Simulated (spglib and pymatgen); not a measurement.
**Nd(MnGe)2: one structure**

An unreduced description of a crystal follows.

```xyz
5
Lattice="0.0000 -4.1733 11.1153 -2.0866 6.2599 -5.5577 -4.1733 0.0000 11.1153" Properties=species:S:1:pos:R:3 pbc="T T T"
Ge    -6.0832     4.5550     9.3379
Ge    -3.9966     2.4684     6.3323
Mn    -1.9100     2.4684     2.2774
Mn    -3.9966     0.3818    13.3928
Nd    -1.9100     0.3818     5.0563
```

**Question.** Determine the space group and list the independent atoms.

**Answer.** Tetragonal, point group 4/mmm, Pearson symbol tI10; the primitive cell holds 5 atoms. Sites, in one of the equivalent choices of origin:

Space group I4/mmm (No. 139); a = 4.173 Å, b = 4.173 Å, c = 11.115 Å, α = 90.00°, β = 90.00°, γ = 90.00°

| atom | site | symmetry | x | y | z |
|---|---|---|---|---|---|
| Nd | 2a | 4/mmm | 0.0000 | 0.0000 | 0.0000 |
| Mn | 4d | -4m2 | 0.0000 | 0.5000 | 0.2500 |
| Ge | 4e | 4mm | 0.0000 | 0.0000 | 0.3852 |

The structure is the DFT-relaxed one (GGA, GGA+U or r2SCAN) of Materials Project entry mp-21420. (spglib and pymatgen; tolerance 0.01 Å.)
